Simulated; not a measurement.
Input:
A basis named .json is the Basis Set Exchange file of that set.

Input for the program:
```yaml
crystal:
  periodic: [false, false, false]
  atoms:
    - {symbol: O, position_ang: [0.03473276, 1.37121049, -0.15560271]}
    - {symbol: C, position_ang: [-0.00200346, 0.03729429, 0.36420643]}
    - {symbol: H, position_ang: [0.87645921, 1.77193603, 0.08647695]}
    - {symbol: H, position_ang: [0.00910207, 0.07921401, 1.46234454]}
    - {symbol: C, position_ang: [-1.31970711, -0.56309653, -0.08808575]}
    - {symbol: C, position_ang: [1.19986002, -0.76878590, -0.10984398]}
    - {symbol: H, position_ang: [-1.35501537, -0.61456154, -1.17813230]}
    - {symbol: H, position_ang: [1.21076781, -0.82473828, -1.20020714]}
    - {symbol: H, position_ang: [-2.15396266, 0.04997558, 0.25341600]}
    - {symbol: H, position_ang: [2.13534819, -0.30892154, 0.21970999]}
    - {symbol: H, position_ang: [-1.44042888, -1.57076510, 0.31269607]}
    - {symbol: H, position_ang: [1.17097078, -1.78429425, 0.29085725]}
basis:
  gaussian:
    orbitals: aug-cc-pVTZ
    fitting: {mean_field: def2-universal-jkfit, correlation: aug-cc-pVTZ-RIFIT.json}
total_charge: 1
magnetization: {spin_polarized: true, initial_magnetization: 1}
correlation: {method: mp2, electrons: outside_noble_gas}
```

Which total energy does the run end on?

-193.58416 Eh (RI-MP2/aug-cc-pVTZ). The basis has 368 functions.

This state (charge 1, doublet) is run at the relaxed geometry of the species with charge 0 and multiplicity 1.
